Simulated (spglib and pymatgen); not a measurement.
Space group P6₃/mmc (No. 194); a = 4.4609 Å, b = 4.4609 Å, c = 16.1288 Å, α = 90.00°, β = 90.00°, γ = 120.00°

```tsv
atom	site	symmetry	x	y	z
Tb	2b	-6m2	0.0000	0.0000	0.2500
Tb	2a	-3m.	0.0000	0.0000	0.0000
Zn	4f	3m.	0.3333	0.6667	0.1612
Sn	4f	3m.	0.6667	0.3333	0.1144
```

**Question.** Expand the sites to the full conventional cell.

**Answer.** 12 atoms, in fractional coordinates:

```csv
atom,x,y,z
Tb,0.0000,0.0000,0.2500
Tb,0.0000,0.0000,0.7500
Tb,0.0000,0.0000,0.0000
Tb,0.0000,0.0000,0.5000
Zn,0.3333,0.6667,0.1612
Zn,0.3333,0.6667,0.3388
Zn,0.6667,0.3333,0.6612
Zn,0.6667,0.3333,0.8388
Sn,0.3333,0.6667,0.6144
Sn,0.3333,0.6667,0.8856
Sn,0.6667,0.3333,0.1144
Sn,0.6667,0.3333,0.3856
```

Structure: Materials Project mp-13163, relaxed with DFT. By spglib and pymatgen, symprec 0.01 Å.
